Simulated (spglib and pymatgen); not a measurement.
An unreduced description of a crystal follows.

```
Li(SiRh)2
1.0
    6.98877     6.98877     2.74070
    6.98877     0.00000     0.00000
    6.98877     6.98877     0.00000
Li Rh Si
2 4 4
Cartesian
 14.72590   8.82234   2.00984
 11.23151   5.32796   2.00984
  3.19492   2.88140   0.63949
 12.27934   7.77452   0.63949
  8.78495   6.37578   0.63949
  6.68930   4.28013   0.63949
 10.21835   7.80918   2.00984
 12.24467   9.83551   2.00984
 15.73906  11.30357   2.00984
  6.72397   6.34112   2.00984
```

### Question
Find the space group, the conventional cell and the occupied Wyckoff positions.

### Answer
Tetragonal, point group 4/mmm, Pearson symbol tP10; the primitive cell holds 10 atoms. Sites, in one of the equivalent choices of origin:

Space group P4/mbm (No. 127); a = b = 6.9888 Å, c = 2.7407 Å, α = β = γ = 90.00°

| atom | site | symmetry | x | y | z |
|---|---|---|---|---|---|
| Li | 2a | 4/m.. | 0.0000 | 0.0000 | 0.0000 |
| Si | 4g | m.2m | 0.1450 | 0.3550 | 0.0000 |
| Rh | 4h | m.2m | 0.3501 | 0.1499 | 0.5000 |

Coordinates from mp-975044 of the Materials Project (computed, not measured). Worked out with spglib and pymatgen to 0.01 Å.
